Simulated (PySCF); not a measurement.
Gas-phase reaction: Sb2 + 3 Br2 → 2 SbBr3

Computed with PySCF and rigid-rotor harmonic-oscillator thermochemistry at 1 bar. † marks an energy on the PBE0/def2-TZVP geometry and frequencies. MP2 freezes the core. All species are closed-shell singlets. Sb: scalar-relativistic def2 core potential, no spin-orbit coupling. Br: all electrons, no relativistic terms. MP2 isn't extrapolated to the basis-set limit.

```
level              ΔH°(298 K), kJ
-----------------  --------------
M06-2X/def2-TZVP†             [?]
MP2/def2-SVP†                 [?]
MP2/def2-TZVPP†              -716
PBE/def2-TZVP†               -717
PBE0/def2-SVP†                [?]
LDA/def2-TZVP†               -772
```

Q: Complete the blanks.

A: 
- M06-2X/def2-TZVP†, ΔH°(298 K), kJ: -795
- MP2/def2-SVP†, ΔH°(298 K), kJ: -687
- PBE0/def2-SVP†, ΔH°(298 K), kJ: -728
